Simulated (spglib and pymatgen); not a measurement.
## LaCo5 in P6/mmm

Space group P6/mmm (No. 191); a = b = 5.0227 Å, c = 3.9604 Å, α = β = 90.00°, γ = 120.00°

| atom | site | symmetry | x | y | z |
|---|---|---|---|---|---|
| La | 1a | 6/mmm | 0.0000 | 0.0000 | 0.0000 |
| Co | 2c | -6m2 | 0.3333 | 0.6667 | 0.0000 |
| Co | 3g | mmm | 0.5000 | 0.5000 | 0.5000 |

All Co atoms are moved by 0.15 Å along [100], the rest is kept.

**Question.** Give the symmetry of the changed crystal and its independent sites.

**Answer.** Orthorhombic, point group mm2 (order 4, from 24), Pearson symbol oS12. (No energy is implied.) Sites in one of the equivalent settings:

Space group Amm2 (No. 38); a = 3.9604 Å, b = 8.6995 Å, c = 5.0227 Å, α = β = γ = 90.00°

```csv
atom,site,symmetry,x,y,z
La,2a,mm2,0.0000,0.0000,0.0000
Co,4d,m..,0.0000,0.3333,0.0299
Co,2b,mm2,0.5000,0.5000,0.0299
Co,4e,m..,0.5000,0.2500,0.2799
```

The structure is the DFT-relaxed one (GGA, GGA+U or r2SCAN) of Materials Project entry mp-1731. Worked out with spglib and pymatgen to 0.01 Å.
